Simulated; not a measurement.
## Lattice and modes of Sc(1−x)Al(x)N (rocksalt type start)

Aim: how do volume, mixing energy and zone-centre response change with x in Sc(1−x)Al(x)N (rocksalt type start)?

Method: DFT PBEsol, scalar-relativistic, plane waves, PAW; PAW set soft_1.

The structure was built from a prototype and need not be the compound's stable phase.

## (1) The starting structure

It takes space group Fm-3m (No. 225, cubic). Conventional cell: a = 4.050 Å, b = 4.050 Å, c = 4.050 Å, α = 90.00°, β = 90.00°, γ = 90.00°. Nearest to N lie 6 Al at 2.02 Å. Nearest to Al lie 6 N at 2.02 Å. Farther neighbours and most contacts between anions are not listed.

Structure file:

```xyz
8
Lattice="4.0500 0.0000 0.0000 0.0000 4.0500 0.0000 0.0000 0.0000 4.0500" Properties=species:S:1:pos:R:3 pbc="T T T"
N     2.0250    2.0250    2.0250
N     0.0000    0.0000    2.0250
N     0.0000    2.0250    0.0000
N     2.0250    0.0000    0.0000
Al    0.0000    0.0000    0.0000
Al    2.0250    2.0250    0.0000
Al    2.0250    0.0000    2.0250
Al    0.0000    2.0250    2.0250
```

## (2) First relaxation: x = 1

The cell for x = 1 and its atoms are relaxed from a typed start.

Input file input.yaml:

```yaml
crystal:
  lattice:
    - [4.05, 0.0, 0.0]
    - [0.0, 4.05, 0.0]
    - [0.0, 0.0, 4.05]
  atoms:
    - { symbol: "N", position: [0.5, 0.5, 0.5] }
    - { symbol: "N", position: [0.0, 0.0, 0.5] }
    - { symbol: "N", position: [0.0, 0.5, 0.0] }
    - { symbol: "N", position: [0.5, 0.0, 0.0] }
    - { symbol: Al, position: [0.0, 0.0, 0.0] }
    - { symbol: Al, position: [0.5, 0.5, 0.0] }
    - { symbol: Al, position: [0.5, 0.0, 0.5] }
    - { symbol: Al, position: [0.0, 0.5, 0.5] }
kpoints:
  mp_grid: { grid: [6, 6, 6] }
hamiltonian:
  xc: pbesol
  pseudopotentials: { kind: paw, paw: { folder: soft_1 }, xc_functional: pbe }
scf:
  occupations: { method: gaussian, width: 0.02 }
output:
  forces: true
  stress: true
  eigenvalues: true
relax:
  adjacent_minimum: "off"
  f_tol: 0.004
  max_steps: 80
  cell: { stress_tol: 0.04 }
```

Launch:

```bash
dft run input.yaml --threads 4 --pin off --max-ram 16384MiB --backend cpu --events-out ev --progress --plain --runs-dir out
```

Numbers of over 12 decimals in the logs are rounded to 6 here.

Log:

```text
Engine: dft, aarch64-unknown-linux-gnu
Pseudopotentials: kind: paw
Pseudopotential: N, paw, valence charge 5, recommended cutoff 420 eV (normal), soft_1/N.paw
Pseudopotential: Al, paw, valence charge 3, recommended cutoff 420 eV (normal), soft_1/Al.paw
Functional definition: PBEsol
  exchange = pbesol_x
  correlation = pbesol_c
Crystal: 8 atoms, lattice volume = 66.430 Å³
[...]
cell:  # Å, volume = 66.1626 Å³
    - [4.044556, 0, 0]
    - [0, 4.044556, 0]
    - [0, 0, 4.044556]
  atoms:
    - { symbol: N, position: [0.5, 0.5, 0.5] }
    - { symbol: N, position: [0, 0, 0.5] }
    - { symbol: N, position: [0, 0.5, 0] }
    - { symbol: N, position: [0.5, 0, 0] }
    - { symbol: Al, position: [0, 0, 0] }
    - { symbol: Al, position: [0.5, 0.5, 0] }
    - { symbol: Al, position: [0.5, 0, 0.5] }
    - { symbol: Al, position: [0, 0.5, 0.5] }
[key lines of the parts left out:]
SCF converged after 4 iterations
Free energy (F): -3623.028600 eV
Fermi energy:    13.397318 eV
P = ⅓ Tr σ = -0.0087 GPa (-0.087 kbar)
```

Run time: 3.5 s. Hardware: 4 threads of Arm Neoverse V1, shared host; peak memory 0.37 GiB; 9.2 s of CPU time.

Step by step:

| step | energy less that of the first step (eV) | largest force component (eV/Å) | pressure (GPa) | volume (Å³) |
| --- | --- | --- | --- | --- |
| 1 | 0.0000 | 0.0000 | -1.06 | 66.43 |
| 2 | -0.0009 | 0.0000 | -0.56 | 66.30 |
| 3 | -0.0014 | 0.0000 | 0.01 | 66.16 |
| 4* | -0.0011 | 0.0000 | -0.01 | 66.16 |

Relaxation steps marked * repeat the geometry before them on a plane-wave basis chosen anew for their cell, so energy and pressure can jump there.

Forces are held to the 192 operations that the run works with; a distortion that breaks them can't arise in this run.

| conventional cell, symmetrised | before | after | change |
| --- | --- | --- | --- |
| a (Å) | 4.050 | 4.045 | -0.1 % |
| b (Å) | 4.050 | 4.045 | -0.1 % |
| c (Å) | 4.050 | 4.045 | -0.1 % |
| volume (Å³/atom) | 8.30 | 8.27 | -0.4 % |

The relaxed structure:

```
N Al
1.0
     4.04456    0.00000    0.00000
     0.00000    4.04456    0.00000
     0.00000    0.00000    4.04456
N Al
4 4
Cartesian
  2.0223 2.0223 2.0223
  0.0000 0.0000 2.0223
  0.0000 2.0223 0.0000
  2.0223 0.0000 0.0000
  0.0000 0.0000 0.0000
  2.0223 2.0223 0.0000
  2.0223 0.0000 2.0223
  0.0000 2.0223 2.0223
```

This step gave:

| Property | Result |
| --- | --- |
| pressure | -0.008670 GPa |
| gap on the k-mesh | 4.550 eV |
| volume per atom | 8.270 Å³ |

The relaxation ends at 8.27 Å³/atom.

## (3) Relaxation of a member: x = 1

The relaxation for x = 1 is finished with tight tolerances.

input.yaml, the sections that differ from step 2:

```yaml
crystal:
  lattice:
    - [4.0445563384, 0.0, 0.0]
    - [0.0, 4.0445563384, 0.0]
    - [0.0, 0.0, 4.0445563384]
  atoms:
    - { symbol: "N", position: [0.5, 0.5, 0.5] }
    - { symbol: "N", position: [0.0, 0.0, 0.5] }
    - { symbol: "N", position: [0.0, 0.5, 0.0] }
    - { symbol: "N", position: [0.5, 0.0, 0.0] }
    - { symbol: Al, position: [0.0, 0.0, 0.0] }
    - { symbol: Al, position: [0.5, 0.5, 0.0] }
    - { symbol: Al, position: [0.5, 0.0, 0.5] }
    - { symbol: Al, position: [0.0, 0.5, 0.5] }
scf:
  occupations: { method: fixed }
relax:
  adjacent_minimum: "off"
  f_tol: 0.001
  max_steps: 60
  cell: { stress_tol: 0.01 }
# kpoints, hamiltonian, output: as in step 2
```

Log:

```text
[...]
Crystal: 8 atoms, lattice volume = 66.163 Å³
Basis set: ecut = 420 eV, 1309 PW (Γ), exchange–correlation on 60×60×60 points (8 copies of the dense FFT grid, shifted against one another)
Bands: 24, of which v1, the nominal top of the filled ones, is band 16 counted from 1 (15 counted from 0)
Symmetry: 192 space group operations
[...]
k-points: 20 of 216
[...]
cell:  # Å, volume = 66.1626 Å³
    - [4.0445563384, 0.0, 0.0]
    - [0.0, 4.0445563384, 0.0]
    - [0.0, 0.0, 4.0445563384]
  atoms:
    - { symbol: N, position: [0.5, 0.5, 0.5] }
    - { symbol: N, position: [0.0, 0.0, 0.5] }
    - { symbol: N, position: [0.0, 0.5, 0.0] }
    - { symbol: N, position: [0.5, 0.0, 0.0] }
    - { symbol: Al, position: [0.0, 0.0, 0.0] }
    - { symbol: Al, position: [0.5, 0.5, 0.0] }
    - { symbol: Al, position: [0.5, 0.0, 0.5] }
    - { symbol: Al, position: [0.0, 0.5, 0.5] }
[key lines of the parts left out:]
SCF converged after 6 iterations
Free energy (F): -3623.028600 eV
Fermi energy:    11.122332 eV
P = ⅓ Tr σ = -0.0087 GPa (-0.087 kbar)
```

Elapsed: 1.5 s, on 4 threads; peak memory 0.37 GiB; 5 s of CPU time.

Little changed from the start: no atom moved by 0.005 Å and no cell edge by 0.1 %.

The forces vanish by symmetry.

## (4) Zone-centre modes of the member: x = 1

The zone-centre modes follow for x = 1, with the response to a field. This cell is a multiple of the primitive cell of the parent lattice, whose zone-edge modes fold onto its centre.

Changes to input.yaml since step 3:

```diff
@@ -22,9 +22,6 @@
 output:
-  forces: true
-  stress: true
   eigenvalues: true
-relax:
-  adjacent_minimum: "off"
-  f_tol: 0.001
-  max_steps: 60
-  cell: { stress_tol: 0.01 }
+phonons:
+  method: dfpt
+  dielectric: true
+  rigid_motions: translations
```

Log:

```text
[...]
Crystal: 8 atoms, lattice volume = 66.163 Å³
Basis set: ecut = 420 eV, 1309 PW (Γ), exchange–correlation on 60×60×60 points (8 copies of the dense FFT grid, shifted against one another)
Bands: 24, of which v1, the nominal top of the filled ones, is band 16 counted from 1 (15 counted from 0)
Symmetry: 192 space group operations
k-points: 40 of 216 (irreducible under 8 space group operations, time reversal used)
[...]
SCF iter   1: F=—  HF=-3626.889363 eV  |F-HF|=—  |Δ(HF+E_count)|=         —  Δρ=1.24e-1  dr2=1.15e1  ethr=3.10e-3  ⟨swp⟩=4.4  Hψ=4020  notcnv=0  defer=179
[...]
SCF iter   8: F=-3623.028600 eV  HF=-3623.028600 eV  |F-HF|=9.09e-13  |Δ(HF+E_count)|=  1.28e-10  Δρ=9.86e-8  dr2=5.04e-12  ethr=1.00e-12  ⟨swp⟩=12.8  Hψ=5642  notcnv=0
SCF 1 converged in 8 iterations: F = -3623.028600 eV  dr2 = 5.04e-12
[...]
DFPT response loops at Γ: preconditioner auto → none (the input reference at scf.mixing.eps_inf says where Resta's filter doesn't serve); β = 0.50; Broyden in place of MSR1
── the response to a field inside a basis, on 6×6×6 k-points: an SCF that follows is theirs, and a resumed run solves both again ──
Bands: 17, of which v1, the nominal top of the filled ones, is band 16 counted from 1 (15 counted from 0)
k-points: 10 of 216
[...]
Eigensolver: Dense (10 Hₖ)
SCF iter   1: F=—  HF=-3623.014545 eV  |F-HF|=—  |Δ(HF+E_count)|=         —  Δρ=2.09e-4  dr2=5.03e-6  ethr=1.00e-1
[...]
SCF iter   3: F=-3623.014546 eV  HF=-3623.014546 eV  |F-HF|=2.72e-8  |Δ(HF+E_count)|=   5.75e-7  Δρ=2.32e-5  dr2=5.67e-8  ethr=3.13e-9
SCF 1 converged in 3 iterations: F = -3623.014546 eV  dr2 = 5.67e-8
[...]
SCF converged after 8 iterations
Free energy (F): -3623.028600 eV
[...]
Internal energy: -3623.028600 eV  (E = F + TS)
E sigma→0 (E₀):  -3623.028600 eV
Fermi energy:    11.122331 eV
[...]
--- Band table (eV; the first three rows and the last of 40) ---
  k-point 0: bands = [... 12 lower, 8.3056, 11.1223, 11.1223, 11.1223, 15.6723, 15.6723, 15.6723, 16.2538, ... 4 higher]
  k-point 1: bands = [... 12 lower, 8.4465, 10.4393, 10.8575, 10.8575, 16.1049, 16.3806, 16.3806, 16.4979, ... 4 higher]
  k-point 2: bands = [... 12 lower, 8.8548, 8.9637, 10.2168, 10.2168, 17.2266, 17.3158, 18.0110, 18.0110, ... 4 higher]
  k-point 39: bands = [... 12 lower, 10.0317, 10.0317, 10.0317, 10.0317, 17.1609, 17.1609, 17.1609, 17.1609, ... 4 higher]
--- Phonons (Γ-DFPT): 2 representative perturbations + reference, on 40 of 216 k-points (Σ response iterations 6) ---
  k mesh reduced under 8 symmetry operations, with k and −k counted as one. Each operation leaves every solved perturbation unchanged. A smaller set is not considered because the run solves the response to a homogeneous field
  ASR residual: 1.159e-4 → 0.000e0 eV/Å²; symmetrization residual: 3.916e-7 eV/Å²
  ASR residual per site (eV/Å²): 5.28e-5 5.28e-5 5.28e-5 5.28e-5 1.16e-4 1.16e-4 1.16e-4 1.16e-4
  Γ frequencies (cm⁻¹): 0.00 0.00 0.00 326.19 326.19 326.19 326.19 326.19 326.19 463.44 463.44 463.44 463.75 463.75 463.75 565.47 565.47 565.47 565.47 565.47 565.47 711.30 711.30 711.30
  ε∞ (high-frequency dielectric tensor):
        5.170287    -0.000000     0.000000
       -0.000000     5.170287    -0.000000
        0.000000    -0.000000     5.170287
  ε⁰ (static dielectric tensor: ions relaxed, cell fixed):
       18.409549     0.000000     0.000000
        0.000000    18.409549    -0.000000
        0.000000    -0.000000    18.409549
  ε⁰ − ε∞ (ionic part):
       13.239262     0.000000     0.000000
        0.000000    13.239262     0.000000
        0.000000     0.000000    13.239262
  softest optical mode at Γ: 326.19 cm⁻¹; the repairs (sum rule, projections) moved no ω² at Γ by more than (1.16 cm⁻¹)²
  Born effective charges Z* (e; rows j = field, columns β = displacement):
    site 0:
        -2.96872    0.00000   -0.00000
         0.00000   -2.96872    0.00000
         0.00000   -0.00000   -2.96872
    site 1:
        -2.96872    0.00000    0.00000
         0.00000   -2.96872   -0.00000
        -0.00000    0.00000   -2.96872
    site 2:
        -2.96872   -0.00000    0.00000
         0.00000   -2.96872   -0.00000
         0.00000    0.00000   -2.96872
    site 3:
        -2.96872    0.00000    0.00000
         0.00000   -2.96872   -0.00000
        -0.00000   -0.00000   -2.96872
    site 4:
         2.96872   -0.00000   -0.00000
        -0.00000    2.96872    0.00000
        -0.00000    0.00000    2.96872
    site 5:
         2.96872   -0.00000   -0.00000
        -0.00000    2.96872    0.00000
        -0.00000   -0.00000    2.96872
    site 6:
         2.96872   -0.00000   -0.00000
        -0.00000    2.96872    0.00000
        -0.00000   -0.00000    2.96872
    site 7:
         2.96872   -0.00000   -0.00000
        -0.00000    2.96872    0.00000
        -0.00000   -0.00000    2.96872
  Z* charge neutrality: 9.817e-4 e pre-enforcement
  solved inside a basis spanned on kpoints, on 6×6×6 k-points, its susceptibility summed on 10×10×10: ε∞ is read to err by 1.4e-2, Z* by 1.0e-2 e (field_mesh: kpoints solves on kpoints); Z* is corrected for what the basis lacks
  optical modes at Γ without the LO–TO term, one row a degenerate level:
      ω (cm⁻¹)  modes    IR ((D/Å)²/amu)
        326.19      6             0.0000
        463.44      3           264.6268
        463.75      3             0.0000
        565.47      6             0.0000
        711.30      3             0.0000
  optical modes at Γ + LO–TO along q̂ = [1.0000, 0.0000, 0.0000]:
      ω (cm⁻¹)  modes    IR ((D/Å)²/amu)
        326.19      6             0.0000
        463.44      2           176.4179
[...]
optical modes at Γ + LO–TO along q̂ = [0.0000, 1.0000, 0.0000]:
      ω (cm⁻¹)  modes    IR ((D/Å)²/amu)
        326.19      6             0.0000
        463.44      2           176.4179
        463.75      3             0.0000
        565.47      6             0.0000
        711.30      3             0.0000
        874.50      1            88.2089
  optical modes at Γ + LO–TO along q̂ = [0.0000, 0.0000, 1.0000]:
      ω (cm⁻¹)  modes    IR ((D/Å)²/amu)
        326.19      6             0.0000
        463.44      2           176.4179
        463.75      3             0.0000
        565.47      6             0.0000
        711.30      3             0.0000
        874.50      1            88.2089
```

Elapsed: 16 s, on 4 threads; peak memory 0.6 GiB.

The column dr2 measures how far the density is from self-consistency, as an energy; F and HF (Harris–Foulkes) agree once it is small.

Numbers from this step:

| Item | Value |
| --- | --- |
| sum-rule residual before enforcement | 1.16e-4 eV/Å² |
| miss of the charge sum rule | 9.82e-4 e |
| estimated error of the dielectric tensor | 0.01407 |
| estimated error of the Born charges | 0.01028 e |
| mean high-frequency dielectric constant | 5.170 |
| largest Born charge (third of the trace) | -2.969 e |
| mean static dielectric constant | 18.41 |
| top of the zone-centre spectrum with the field | 874.5 cm⁻¹ |
| highest mode at the zone centre of this cell (no LO-TO term) | 711.3 cm⁻¹ |
| lowest mode at the zone centre of this cell, translations apart | 326.2 cm⁻¹ |

Without the LO-TO term. Patterns of degenerate modes are one choice out of their space. The modes at Γ (shares of kinetic energy by element, %):

| mode | frequency (cm⁻¹) | N % | Al % |
| --- | --- | --- | --- |
| 1 | 0.0 | 34 | 66 |
| 2 | 0.0 | 34 | 66 |
| 3 | 0.0 | 34 | 66 |
| 4 | 326.2 | 8 | 92 |
| 5 | 326.2 | 8 | 92 |
| 6 | 326.2 | 8 | 92 |
| 7 | 326.2 | 8 | 92 |
| 8 | 326.2 | 8 | 92 |
| 9 | 326.2 | 8 | 92 |
| 10 | 463.4 | 66 | 34 |
| 11 | 463.4 | 66 | 34 |
| 12 | 463.4 | 66 | 34 |
| 13 | 463.8 | 0 | 100 |
| 14 | 463.8 | 0 | 100 |
| 15 | 463.8 | 0 | 100 |
| 16 | 565.5 | 92 | 8 |
| 17 | 565.5 | 92 | 8 |
| 18 | 565.5 | 92 | 8 |
| 19 | 565.5 | 92 | 8 |
| 20 | 565.5 | 92 | 8 |
| 21 | 565.5 | 92 | 8 |
| 22 | 711.3 | 100 | 0 |
| 23 | 711.3 | 100 | 0 |
| 24 | 711.3 | 100 | 0 |

Displacements in mode 4 (326.2 cm⁻¹), the largest set to 1:
```
N1   0.41 -0.13 -0.02
N2   0.05  0.06  0.02
N3  -0.05  0.13  0.07
N4  -0.41 -0.06 -0.07
Al5 -1.00  0.32  0.06
Al6 -0.13 -0.15 -0.06
Al7  0.13 -0.32 -0.16
Al8  1.00  0.15  0.16
```

Displacements in mode 22 (711.3 cm⁻¹), the largest set to 1:
```
N1  -1.00  0.00  0.00
N2   1.00  0.00  0.00
N3   1.00  0.00  0.00
N4  -1.00  0.00  0.00
Al5  0.02  0.00  0.00
Al6 -0.02  0.00  0.00
Al7 -0.02  0.00  0.00
Al8  0.02  0.00  0.00
```

Levels of the cell without the LO-TO term. Infrared lines, with heights relative to the strongest:

| position (cm⁻¹) | relative intensity |
| --- | --- |
| 326 | 0.0 |
| 463 | 100 |
| 464 | 0.0 |
| 566 | 0.0 |
| 711 | 0.0 |

Without the field, and with the three translations set apart, the lowest mode of the cell is real, 326 cm⁻¹, and the highest lies at 711.3 cm⁻¹.

## (5) First relaxation: x = 0.25

The cell for x = 0.25 and its atoms are relaxed from a typed start.

System of this step: Sc3AlN4. It takes space group Pm-3m (No. 221, cubic). The conventional cell has a = 4.388 Å, b = 4.388 Å, c = 4.388 Å, α = 90.00°, β = 90.00°, γ = 90.00°. N has 6 Sc at 2.19 Å nearest. Nearest to N lie 4 Sc at 2.19 Å and 2 Al at 2.19 Å. Al has 6 N at 2.19 Å nearest. Sc has 6 N at 2.19 Å nearest. Farther neighbours and most contacts between anions are not listed.

Input file input.yaml:

```yaml
crystal:
  lattice:
    - [4.3875, 0.0, 0.0]
    - [0.0, 4.3875, 0.0]
    - [0.0, 0.0, 4.3875]
  atoms:
    - { symbol: "N", position: [0.5, 0.5, 0.5] }
    - { symbol: "N", position: [0.0, 0.0, 0.5] }
    - { symbol: "N", position: [0.0, 0.5, 0.0] }
    - { symbol: "N", position: [0.5, 0.0, 0.0] }
    - { symbol: Al, position: [0.0, 0.0, 0.0] }
    - { symbol: Sc, position: [0.5, 0.5, 0.0] }
    - { symbol: Sc, position: [0.5, 0.0, 0.5] }
    - { symbol: Sc, position: [0.0, 0.5, 0.5] }
kpoints:
  mp_grid: { grid: [6, 6, 6] }
hamiltonian:
  xc: pbesol
  pseudopotentials: { kind: paw, paw: { folder: soft_1 }, xc_functional: pbe }
scf:
  occupations: { method: gaussian, width: 0.02 }
output:
  forces: true
  stress: true
  eigenvalues: true
relax:
  adjacent_minimum: "off"
  f_tol: 0.004
  max_steps: 80
  cell: { stress_tol: 0.04 }
```

Log:

```text
[...]
Crystal: 8 atoms, lattice volume = 84.460 Å³
Basis set: ecut = 420 eV, 1647 PW (Γ), exchange–correlation on 60×60×60 points (8 copies of the dense FFT grid, shifted against one another)
Bands: 36, of which v1, the nominal top of the filled ones, is band 28 counted from 1 (27 counted from 0)
Symmetry: 48 space group operations
[...]
k-points: 20 of 216
[...]
cell:  # Å, volume = 84.5452 Å³
    - [4.388974, 0.0, 0.0]
    - [0, 4.388974, 0.0]
    - [0.0, 0.0, 4.388974]
  atoms:
    - { symbol: N, position: [0.5, 0.5, 0.5] }
    - { symbol: N, position: [0, 0, 0.5] }
    - { symbol: N, position: [0, 0.5, 0.0] }
    - { symbol: N, position: [0.5, 0, 0.0] }
    - { symbol: Al, position: [0, 0, 0] }
    - { symbol: Sc, position: [0.5, 0.5, 0] }
    - { symbol: Sc, position: [0.5, 0, 0.5] }
    - { symbol: Sc, position: [0, 0.5, 0.5] }
[key lines of the parts left out:]
SCF converged after 5 iterations
Free energy (F): -8386.748563 eV
Fermi energy:    12.409418 eV
P = ⅓ Tr σ = 0.0245 GPa (0.245 kbar)
```

Elapsed: 3.5 s, on 4 threads; peak memory 0.45 GiB.

Little changed from the start: no atom moved by 0.005 Å and no cell edge by 0.1 %.

The relaxation ends at 10.57 Å³/atom.

## (6) A member of the series: x = 0.25

The relaxation for x = 0.25 is finished with tight tolerances.

input.yaml, the sections that differ from step 5:

```yaml
crystal:
  lattice:
    - [4.388973673, 0.0, 0.0]
    - [0.0, 4.388973673, 0.0]
    - [0.0, 0.0, 4.388973673]
  atoms:
    - { symbol: "N", position: [0.5, 0.5, 0.5] }
    - { symbol: "N", position: [0.0, 0.0, 0.5] }
    - { symbol: "N", position: [0.0, 0.5, 0.0] }
    - { symbol: "N", position: [0.5, 0.0, 0.0] }
    - { symbol: Al, position: [0.0, 0.0, 0.0] }
    - { symbol: Sc, position: [0.5, 0.5, 0.0] }
    - { symbol: Sc, position: [0.5, 0.0, 0.5] }
    - { symbol: Sc, position: [0.0, 0.5, 0.5] }
scf:
  occupations: { method: fixed }
relax:
  adjacent_minimum: "off"
  f_tol: 0.001
  max_steps: 60
  cell: { stress_tol: 0.01 }
# kpoints, hamiltonian, output: as in step 5
```

Log:

```text
[...]
Crystal: 8 atoms, lattice volume = 84.545 Å³
Basis set: ecut = 420 eV, 1647 PW (Γ), exchange–correlation on 60×60×60 points (8 copies of the dense FFT grid, shifted against one another)
Bands: 36, of which v1, the nominal top of the filled ones, is band 28 counted from 1 (27 counted from 0)
Symmetry: 48 space group operations
[...]
k-points: 20 of 216
[...]
cell:  # Å, volume = 84.5537 Å³
    - [4.389122, 0, 0.0]
    - [0, 4.389122, 0]
    - [0.0, 0, 4.389122]
  atoms:
    - { symbol: N, position: [0.5, 0.5, 0.5] }
    - { symbol: N, position: [0, 0, 0.5] }
    - { symbol: N, position: [0, 0.5, 0] }
    - { symbol: N, position: [0.5, 0, 0] }
    - { symbol: Al, position: [0, 0, 0] }
    - { symbol: Sc, position: [0.5, 0.5, 0] }
    - { symbol: Sc, position: [0.5, 0, 0.5] }
    - { symbol: Sc, position: [0, 0.5, 0.5] }
[key lines of the parts left out:]
SCF converged after 9 iterations
Free energy (F): -8386.748550 eV
Fermi energy:    12.262465 eV
P = ⅓ Tr σ = 0.0024 GPa (0.024 kbar)
```

Run time: 3.7 s. Hardware: 4 threads; peak memory 0.45 GiB; 13 s of CPU time.

Little changed from the start: no atom moved by 0.005 Å and no cell edge by 0.1 %.

The forces vanish by symmetry.

(Continued in part 2 of 2.)

[Logs are printed without paths, hosts, clocks, repeated set-up lines and the standing remarks that a program may print on its own settings, such as how far it seeks lower states.]

[Hosts, paths, dates, database ids (printed as entryN), source tags and the programs' standing remarks are cut or masked in the printed files.]
